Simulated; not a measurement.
Consider Si2MoN4 (MoSi2N4 type monolayer).

The cell holds 7 atoms: 1 Mo, 4 N and 2 Si. Its edges and angles: a = 2.878 Å, b = 2.878 Å, c = 37.100 Å, α = 90.0°, β = 90.0°, γ = 120.0°. Vacuum lies along c.

```xyz
7
Lattice="2.8780 0.0000 0.0000 -1.4390 2.4924 0.0000 0.0000 0.0000 37.1000" Properties=species:S:1:pos:R:3
Mo    0.0000    0.0000   18.5500
N     0.0000    1.6616   19.7840
N     0.0000    1.6616   17.3160
Si    0.0000    1.6616   21.5192
Si    0.0000    1.6616   15.5808
N     1.4390    0.8308   22.0311
N     1.4390    0.8308   15.0689
```

The structure was relaxed with PBEsol-D3(BJ). In the band run's own cell and settings the largest force is 0.09 eV/Å. The runs that relaxed it are not among those shown. PAW set soft_2, made with PBE.

Gaps computed with an electronic-structure code without a self-energy: PBEsol 1.78 eV and HSE06 2.35 eV.

**Question.** Estimate the G0W0@PBEsol gap with 6×6×1 mesh, 182 empty bands, screening to 45 eV, default PAW files.

About 2.70 eV: on its mesh the run moves the gap from 1.78 eV by +0.92 eV. Among the scalar-relativistic levels given, HSE06 is nearest (−0.35 eV). Bands and cutoff are finite, so the gap is not at the basis limit. The miss can reach some tenths of an eV and take either sign; the mesh is an error of its own. The mesh in the plane is coarse for a sheet; gap and any exciton binding can still move on denser ones. The many-body steps are scalar-relativistic: spin-orbit coupling is not in them.

Wall times in the study that this comes from, which may hold more runs than are used here (Si2MoN4, 7 atoms, cutoff 420 eV), all on 4 threads of Arm Neoverse V1, shared host:

| run | level | k-mesh | empty bands | screening cutoff | frequencies | wall time |
| --- | --- | --- | --- | --- | --- | --- |
| SCF and bands | PBEsol | 9×9×1 | – | – | – | 7.8 s |
| G0W0 | PBEsol | 6×6×1 | 182 | 45 eV | contour deformation | 57 s |
| SCF and bands | HSE06 | 6×6×1 | – | – | – | 50 s |

[Paths, hosts, dates, memory and timing lines, banners, echoed tables and standing remarks are left out of the program output.]

[Logs are printed without paths, hosts, clocks, repeated set-up lines and the standing remarks that a program may print on its own settings, such as how far it seeks lower states.]

[Runs of the session that timed out or met a known fault of the program may be left out.]

[Cells called generated may have been cut or substituted from an entry of the Crystallography Open Database or the Materials Project.]

[Hosts, paths, dates, database ids (printed as entryN), source tags and the programs' standing remarks are cut or masked in the printed files.]
